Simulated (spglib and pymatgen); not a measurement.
Space group P-1 (No. 2); a = 4.2507 Å, b = 6.6597 Å, c = 8.2038 Å, α = 81.95°, β = 89.06°, γ = 72.41°

```csv
atom,site,symmetry,x,y,z
Ce,2i,1,0.2024,0.0347,0.2212
B,2i,1,0.4357,0.4374,0.1947
B,2i,1,0.1665,0.3492,0.8514
Cl,2i,1,0.1469,0.1982,0.5440
O,2i,1,0.0973,0.4653,0.1786
O,2i,1,0.5218,0.6256,0.1833
O,2i,1,0.1600,0.1543,0.9214
O,2i,1,0.6303,0.2365,0.2098
```

Which reflections appear in the electron diffraction pattern down [010]?

one of each Friedel pair, out to 0.56 1/Å (kinematic intensities, thin crystal, no double diffraction; above 0.5 % of the strongest):

```
hkl     g (1/Å)  d (Å)  I (%)
------  -------  -----  -----
001       0.123  8.120     12
002       0.246  4.060     82
100       0.247  4.051     10
1 0 -1    0.273  3.665     17
101       0.279  3.586     37
1 0 -2    0.344  2.908     11
003       0.369  2.707    100
1 0 -3    0.439  2.280     51
103       0.450  2.222     32
004       0.493  2.030     13
200       0.494  2.025     12
2 0 -1    0.506  1.978    5.6
201       0.512  1.953    6.2
1 0 -4    0.545  1.835    2.2
2 0 -2    0.546  1.832    8.9
104       0.557  1.795    4.8
```

Coordinates from mp-556519 of the Materials Project (computed, not measured). By spglib and pymatgen, symprec 0.01 Å.
